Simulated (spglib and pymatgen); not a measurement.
Cr3GeN in P-42₁m

```cif
data_Cr6Ge2N2
_chemical_formula_sum 'Cr6 Ge2 N2'
_space_group_name_H-M_alt 'P-421m'
_space_group_IT_number 113
_space_group_name_Hall 'P -4 2ab'
_cell_length_a 5.33099
_cell_length_b 5.33099
_cell_length_c 4.01024
_cell_angle_alpha 90.000
_cell_angle_beta 90.000
_cell_angle_gamma 90.000
loop_
_atom_site_label
_atom_site_type_symbol
_atom_site_symmetry_multiplicity
_atom_site_Wyckoff_symbol
_atom_site_fract_x
_atom_site_fract_y
_atom_site_fract_z
_atom_site_occupancy
Cr1 Cr 4 e 0.29158 0.20842 0.07770 1
Cr2 Cr 2 b 0.50000 0.50000 0.50000 1
Ge1 Ge 2 c 0.00000 0.50000 0.44554 1
N1 N 2 a 0.00000 0.00000 0.00000 1
```

Task: Do the factor-group analysis of the Γ-point phonons.

Result: Point group -42m, 10 atoms in the primitive cell, 30 modes. Γ = 3A1 + A2 + 3B1 + 5B2 + 9E. Acoustic: B2 + E. IR active: 4B2 + 8E. Raman active: 3A1 + 3B1 + 4B2 + 8E. Silent: A2. (Labels as in phonopy's character tables, standard setting.)

Coordinates from mp-637918 of the Materials Project (computed, not measured). (spglib and pymatgen; tolerance 0.01 Å.)
